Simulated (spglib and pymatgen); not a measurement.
Space group Pnma (No. 62); a = 7.470 Å, b = 4.596 Å, c = 7.978 Å, α = 90.00°, β = 90.00°, γ = 90.00°

| atom | site | symmetry | x | y | z |
|---|---|---|---|---|---|
| Pr | 4c | .m. | 0.0157 | 0.2500 | 0.6917 |
| Sb | 4c | .m. | 0.1755 | 0.2500 | 0.0865 |
| Ir | 4c | .m. | 0.2997 | 0.2500 | 0.4089 |

Generate every atomic position in the conventional cell.

12 atoms, in fractional coordinates:

```tsv
atom	x	y	z
Pr	0.0157	0.2500	0.6917
Pr	0.4843	0.7500	0.1917
Pr	0.5157	0.2500	0.8083
Pr	0.9843	0.7500	0.3083
Sb	0.1755	0.2500	0.0865
Sb	0.3245	0.7500	0.5865
Sb	0.6755	0.2500	0.4135
Sb	0.8245	0.7500	0.9135
Ir	0.2003	0.7500	0.9089
Ir	0.2997	0.2500	0.4089
Ir	0.7003	0.7500	0.5911
Ir	0.7997	0.2500	0.0911
```

Coordinates from mp-1209285 of the Materials Project (computed, not measured). Analysis: spglib and pymatgen, 0.01 Å.
